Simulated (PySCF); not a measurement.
Gas-phase reaction: 3 SF3 → SF5 + 2 SF2

Method: PySCF energies (xtb for GFN2) plus ideal-gas RRHO corrections (1 bar). 'Table' is the NASA 1993 thermochemical table (part measured, part estimated). After a fit of one offset per element over all species, the range-separated, M06-2X, PBE0/def2-QZVP and CCSD(T)/def2-TZVPP enthalpies, where run, lie to one side of the table for SF3 (+47 kJ/mol), SF5 (+45 kJ/mol): a fault of the table's entry, another state or a shared error of the levels is possible; this was not checked at source. S°(298 K) at PBE0/def2-TZVP differs from the NASA 1993 table for SF3 (+10 J/mol/K); whether the harmonic model or the table's entry is off was not settled. † marks an energy on the PBE0/def2-TZVP geometry and frequencies; other levels use their own. CCSD(T) freezes the core. Open shells (unrestricted): SF3 (multiplicity 2), SF5 (multiplicity 2); the rest are closed-shell singlets. GFN2 has no spin-polarisation term. B3LYP is the form with VWN-RPA correlation. For this reaction the table lies outside the span of B3LYP, M06-2X, MP2, PBE0, r2SCAN, ωB97M-V, ωB97X-V in their largest bases here; which side is off was not settled. CCSD(T) isn't extrapolated to the basis-set limit. The harmonic model lacks anharmonicity and excited electronic states, which grow with temperature; levels with a mode under 35 cm⁻¹ are left out. The table's entry may be an old estimate for SF3, SF5, SF2 (not checked at source). Warning, point group unlike the PBE0 one: SF3 (GFN2-xTB).

| level | ΔH°(298 K), kJ | minus table | ΔG°(2000 K), kJ |
|---|---|---|---|
| table | 7.3 | - | 93.6 |
| B3LYP/def2-TZVP† | -37.6 | -44.9 | 106.5 |
| BLYP/def2-TZVP† | 16.1 | 8.8 | 160.3 |
| CCSD(T)/def2-SVP† | -127.2 | -134.5 | 17.0 |
| GFN2-xTB | -135.7 | -143.0 | -95.0 |
| ωB97X-V/def2-TZVP† | -86.1 | -93.4 | 58.1 |
